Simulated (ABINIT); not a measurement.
```yaml
crystal:
  lattice:
    - [3.14011, 0.00000, 0.00000]
    - [-1.57005, 2.71942, 0.00000]
    - [0.00000, 0.00000, 5.77185]
  atoms:
    - { symbol: Cd, position: [0.01603, 0.01812, 0.49114] }
    - { symbol: In, position: [0.65064, 0.31521, 0.00886] }
```

Method of the run: PBEsol, PAW (JTH v2.0 PBE PAW, files made for PBE) (plane waves; ABINIT).

The set-up and first iterations of an ABINIT log for CdIn (P1, 2 atoms in the cell):

```
 Symmetries : space group P1 (#  1); Bravais aP (primitive triclinic)

 -outvars: echo values of preprocessed input variables --------
            acell      5.9339479271E+00  5.9339478769E+00  1.0907215780E+01 Bohr
             ecut      2.00000000E+01 Hartree
              ixc     -116133
         kptrlatt        8    0    0      0    8    0      0    0    4
          kptrlen      4.36288631E+01
            natom           2
            nband          18
            ngfft          24      24      45
          ngfftdg          36      36      64
             nkpt         132
            nstep          80
             nsym           1
           ntypat           2
           occopt           3
        pawecutdg      4.00000000E+01 Hartree
            rprim      1.0000000000E+00  0.0000000000E+00  0.0000000000E+00
                      -5.0000000420E-01  8.6602540130E-01  0.0000000000E+00
   [... lines left out ...]
           tsmear      1.83747000E-03 Hartree
            typat      1  2
           useylm           1
             xred      1.6030999927E-02  1.8123999923E-02  4.9114099785E-01
                       6.5063599715E-01  3.1520899865E-01  8.8589999637E-03
            znucl       48.00000   49.00000

== DATASET  1 ==================================================================

 Real(R)+Recip(G) space primitive vectors, cartesian coordinates (Bohr,Bohr^-1):
 R(1)=  5.9339479  0.0000000  0.0000000  G(1)=  0.1685219  0.0972961  0.0000000
 R(2)= -2.9669740  5.1389496  0.0000000  G(2)=  0.0000000  0.1945923  0.0000000
 R(3)=  0.0000000  0.0000000 10.9072158  G(3)=  0.0000000  0.0000000  0.0916824
 Unit cell volume ucvol=  3.3260747E+02 bohr^3
 Angles (23,13,12)=  9.00000000E+01  9.00000000E+01  1.20000000E+02 degrees

 Coarse grid specifications (used for wave-functions):

 getcut: wavevector=  0.0000  0.0000  0.0000  ngfft=  24  24  45
         ecut(hartree)=     20.000   => boxcut(ratio)=   2.00382

 Fine grid specifications (used for densities):

 getcut: wavevector=  0.0000  0.0000  0.0000  ngfft=  36  36  64
         ecut(hartree)=     40.000   => boxcut(ratio)=   2.06097

   1.28702977E+03                                ecore*ucvol(ha*bohr**3)

 newkpt: prtvol=0 or 1, do not print more k-points.
_setup2: Arith. and geom. avg. npw (full set) are    1420.090    1420.056
--- !BeginCycle
solver: {iscf: 17, nstep: 80, nline: 4, wfoptalg: 10, }
tolerances: {toldfe: 1.00E-09, }
...

     iter   Etot(hartree)      deltaE(h)  residm     nres2
 ETOT  1  -105.52708909400    -1.055E+02 2.401E-01 2.075E+00
 ETOT  2  -105.59355653452    -6.647E-02 2.086E-01 6.390E-01
 ETOT  3  -105.59235419507     1.202E-03 1.415E-01 1.058E-01
 ETOT  4  -105.59254107117    -1.869E-04 2.226E-01 5.646E-02
 ETOT  5  -105.60886480705    -1.632E-02 2.100E-01 8.400E+02
```

Will this run converge, and how will it end?

The run ended unconverged after 80 iterations. It gives no final result for the task that was set. The log goes on:

```
   [... 71 lines left out ...]
 ETOT 77  -105.59270199188     1.564E-07 9.944E-07 6.716E-06
 ETOT 78  -105.59270211901    -1.271E-07 4.307E-07 6.585E-06
 ETOT 79  -105.59270234619    -2.272E-07 2.460E-06 6.656E-06
 ETOT 80  -105.59270194452     4.017E-07 2.364E-06 6.891E-06

 Cartesian components of stress tensor (hartree/bohr^3)
  sigma(1 1)=  6.71370802E-05  sigma(3 2)=  1.35208966E-06
  sigma(2 2)=  5.75811383E-05  sigma(3 1)=  8.34783913E-07
  sigma(3 3)=  5.09027739E-05  sigma(2 1)=  1.51643622E-06
 scprqt:  WARNING -
  nstep=   80 was not enough SCF cycles to converge;
  maximum energy difference=  4.017E-07 exceeds toldfe=  1.000E-09

 ----iterations are completed or convergence reached----

 reduced coordinates (array xred) for    2 atoms
       0.016030999927      0.018123999923      0.491140997850
       0.650635997150      0.315208998649      0.008858999964
 cartesian forces (eV/Angstrom) at end:
    1     -0.00444142312226    -0.00373299827086     0.14979728196745
    2      0.00444142312226     0.00373299827086    -0.14979728196745
 frms,max,avg= 8.6550346E-02 1.4979728E-01   1.638E-03  5.834E-04  4.251E-03 e/A
 length scales=  5.933947927136  5.933947876869 10.907215780096 bohr
              =  3.140110000000  3.140109973400  5.771850000000 angstroms
 Fermi (or HOMO) energy (hartree) =   0.22886   Average Vxc (hartree)=  -0.37827
 Eigenvalues (hartree) for nkpt= 132  k points:
 prteigrs : prtvol=0 or 1, do not print more k-points.

   [... lines left out ...]
local_psp           : -8.39252270679321E+01
internal            : -1.05591875810814E+02
'-kT*entropy'       : -3.10784194834788E-04
total_energy        : -1.05592186595009E+02
total_energy_eV     : -2.87330952205352E+03
...

-Cartesian components of stress tensor (GPa)         [Pressure= -1.7223E+00 GPa]
- sigma(1 1)=  1.97524076E+00  sigma(3 2)=  3.97798446E-02
- sigma(2 2)=  1.69409529E+00  sigma(3 1)=  2.45601865E-02
- sigma(3 3)=  1.49761106E+00  sigma(2 1)=  4.46150865E-02

 Calculation completed.
```

The starting cell comes from a database of computed structures (which also holds hypothetical and non-ambient phases and stackings), without a prior relaxation at this level. Its atoms were displaced at random from the sites of space group no. 187. The potentials were made for another functional than the one used.

The run was DFT, PBEsol, plane waves, PAW (JTH v2.0 PBE PAW, files made for PBE). Main settings of its input:

- pseudos = [Cd.GGA_PBE-JTH.xml, In.GGA_PBE-JTH.xml]
- ecut = 20 Ha
- pawecutdg = 40 Ha
- ixc = -116133
- occopt = 3
- tsmear = 0.00183747 Ha
- ngkpt = 8 8 4
- nshiftk = 1
- shiftk = 0 0 0
- potentials = JTH v2.0 PBE PAW
- nband = 18
- kptopt = 1

These are the values that this program gave, and no reference: the one-centre exchange-correlation terms come from a truncated expansion.
